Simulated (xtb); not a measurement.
Harmonic IR lines of one isomer of CAlFN, unscaled. All values below come from xtb with GFN2-xTB.

| wavenumber (cm⁻¹) | relative intensity |
|---|---|
| 489 | 10 |
| 574 | 49 |
| 2091 | 100 |

Task: Which structure gives these lines?
(A) `N#[C][Al-][F]` (lower singlet)
(B) `N#[C][Al-][F]` (excited triplet)
(C) `[C-]#[N+][Al-][F]` (excited triplet)
(D) `[C-]#[N+][Al-][F]` (lower singlet)

Result: A, `N#[C][Al-][F]` (lower singlet)
